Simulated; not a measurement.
Computed results, one entry a study. Some values are withheld and marked by numbers in brackets.

### Bethe-Salpeter calculation for SiC (honeycomb monolayer)

The cell holds 2 atoms: 1 Si and 1 C. Cell: a = 3.097 Å, b = 3.097 Å, c = 23.200 Å, α = 90.0°, β = 90.0°, γ = 120.0°. Vacuum lies along c.

```xyz
2
Lattice="3.0966 0.0000 0.0000 -1.5483 2.6817 0.0000 0.0000 0.0000 23.2000" Properties=species:S:1:pos:R:3
Si    0.0000    1.7878   11.6000
C     1.5483    0.8939   11.6000
```

| Item | Value |
| --- | --- |
| method | Bethe-Salpeter equation with static RPA screening on PBE, plane waves, PAW (and 1 further level or step) |
| program | unnamed code |
| settings of one run | cutoff 420 eV, 18×18×1 k-mesh, default PAW, empty bands 110, screening cutoff 100 eV, screening godby needs, QP bands (v1, c1), BSE transition bands (v2, c2), BSE QP source scissors, BSE spin both, BSE broadening 0.05 eV, BSE e max 7 eV, BSE de 0.05 eV, BSE n excitons 12, BSE scissors 1.475 eV |
| cost | 2 runs, 66 s in all on 1 × NVIDIA H100 80GB HBM3 (shared by 3 runs) with 3 threads of AMD EPYC 7R13 (Zen 3), shared host (the runs of this entry) |
| notes | Values taken over the cell’s volume include its vacuum. The program’s warnings: structure snapped to symmetry. The structure was relaxed with PBE. Averaged over the axes, the tallest peak within the window lies at 4.7 eV without the electron-hole terms and at 2.8 eV with them, not always the same feature; heights are per volume of the cell and fall as the vacuum grows. The mesh in the plane is coarse for a sheet; gap and any exciton binding can still move on denser ones. |
| direct gap of the transition levels | [1] |
| lowest singlet exciton | 2.809 eV |
| binding of the lowest state below the direct gap | [2] |
| first strong exciton (over a fiftieth of the strongest listed) | 2.809 eV |
| lowest triplet exciton | 2.718 eV |
| BSE settings | 18×18×1 mesh, bands v2 to c2, scissors 1.475 eV, screening to 100 eV, broadening 0.05 eV |
| known limits | not at the basis limit; coarse mesh for a sheet |

**Question.** What are the withheld values?

[1] direct gap of the transition levels (SiC (honeycomb monolayer)): 4.034 eV. The lowest singlet lies at 2.809 eV, 1.224 eV below the direct gap of 4.034 eV and is bright.
[2] binding of the lowest state below the direct gap (SiC (honeycomb monolayer)): 1.224 eV. The lowest singlet lies at 2.809 eV, 1.224 eV below the direct gap of 4.034 eV and is bright.

[Paths, hosts, dates, memory and timing lines, banners, echoed tables and standing remarks are left out of the program output.]

[Logs are printed without paths, hosts, clocks, repeated set-up lines and the standing remarks that a program may print on its own settings, such as how far it seeks lower states.]

[Runs of the session that timed out or met a known fault of the program may be left out.]

[Cells called generated may have been cut or substituted from an entry of the Crystallography Open Database or the Materials Project.]

[Hosts, paths, dates, database ids (printed as entryN), source tags and the programs' standing remarks are cut or masked in the printed files.]
